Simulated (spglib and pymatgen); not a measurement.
As2O3: one structure

```
CELL_PARAMETERS angstrom
      0.00000     5.57362     5.57362
      5.57362     0.00000     5.57362
      5.57362     5.57362     0.00000
ATOMIC_POSITIONS crystal
  As 0.35291 0.35291 0.35291
  As 0.30873 0.89709 0.89709
  As 0.35291 0.35291 0.94127
  As 0.89709 0.30873 0.89709
  As 0.94127 0.35291 0.35291
  As 0.89709 0.89709 0.89709
  As 0.35291 0.94127 0.35291
  As 0.89709 0.89709 0.30873
  O  0.42375 0.07625 0.42375
  O  0.17375 0.82625 0.82625
  O  0.07625 0.42375 0.07625
  O  0.82625 0.17375 0.17375
  O  0.42375 0.42375 0.07625
  O  0.82625 0.17375 0.82625
  O  0.07625 0.07625 0.42375
  O  0.17375 0.82625 0.17375
  O  0.07625 0.42375 0.42375
  O  0.82625 0.82625 0.17375
  O  0.42375 0.07625 0.07625
  O  0.17375 0.17375 0.82625
```

Question: Give the reciprocal lattice vectors (with 2π) and the volume of the Brillouin zone.

Answer: rows in 1/Å:
```
-0.5637   0.5637   0.5637
 0.5637  -0.5637   0.5637
 0.5637   0.5637  -0.5637
```

Zone volume 0.7163 Å⁻³.

Question: How many irreducible k-points remain of a Γ-centred 7×7×7 mesh, with time reversal?

Answer: 20 of 343.

Question: Give a standard band path and its points in this reciprocal basis.

Answer: Several could match; the one computed here: the path of Hinuma et al. (seekpath, lattice type cF2): Γ–X, X–U, K–Γ, Γ–L, L–W, W–X.

```tsv
point	k1	k2	k3
Γ	0.0000	0.0000	0.0000
X	0.5000	0.0000	0.5000
U	0.6250	0.2500	0.6250
K	0.3750	0.3750	0.7500
L	0.5000	0.5000	0.5000
W	0.5000	0.2500	0.7500
```

Coordinates from mp-2184 of the Materials Project (computed, not measured). By spglib and pymatgen, symprec 0.01 Å.
